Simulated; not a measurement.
Space group Fd-3m, origin choice 1 (No. 227); a = b = c = 5.775 Å, α = β = γ = 90.00°

```
atom  site  symmetry       x       y       z
----  ----  --------  ------  ------  ------
Pt      8a      -43m  0.0000  0.0000  0.0000
```

In a 2×2×2 supercell of the conventional cell, repeated periodically, the Pt atom at (0.0000, 0.0000, 0.0000) of the first cell is replaced by Sc; no atom relaxes.

**Question.** Give the symmetry of the changed crystal and its independent sites.

**Answer.** Cubic, point group -43m (order 24, from 48), Pearson symbol cP64. (No energy is implied.) Sites in one of the equivalent settings:

Space group P-43m (No. 215); a = b = c = 11.5507 Å, α = β = γ = 90.00°

```json
[
 {"atom": "Pt", "site": "12i", "symmetry": "..m", "x": "0.0000", "y": "0.2500", "z": "0.2500"},
 {"atom": "Pt", "site": "12i", "symmetry": "..m", "x": "0.2500", "y": "0.2500", "z": "0.5000"},
 {"atom": "Pt", "site": "4e", "symmetry": ".3m", "x": "0.1250", "y": "0.1250", "z": "0.1250"},
 {"atom": "Pt", "site": "12i", "symmetry": "..m", "x": "0.1250", "y": "0.1250", "z": "0.6250"},
 {"atom": "Pt", "site": "12i", "symmetry": "..m", "x": "0.1250", "y": "0.3750", "z": "0.3750"},
 {"atom": "Pt", "site": "4e", "symmetry": ".3m", "x": "0.6250", "y": "0.6250", "z": "0.6250"},
 {"atom": "Sc", "site": "1a", "symmetry": "-43m", "x": "0.0000", "y": "0.0000", "z": "0.0000"},
 {"atom": "Pt", "site": "3d", "symmetry": "-42.m", "x": "0.0000", "y": "0.0000", "z": "0.5000"},
 {"atom": "Pt", "site": "3c", "symmetry": "-42.m", "x": "0.0000", "y": "0.5000", "z": "0.5000"},
 {"atom": "Pt", "site": "1b", "symmetry": "-43m", "x": "0.5000", "y": "0.5000", "z": "0.5000"}
]
```

Cell and atoms are relaxed ones (PBE, not spin-polarised, no dispersion term). These elements were put into this structure type; it need not be a real phase. (spglib and pymatgen; tolerance 0.01 Å.)
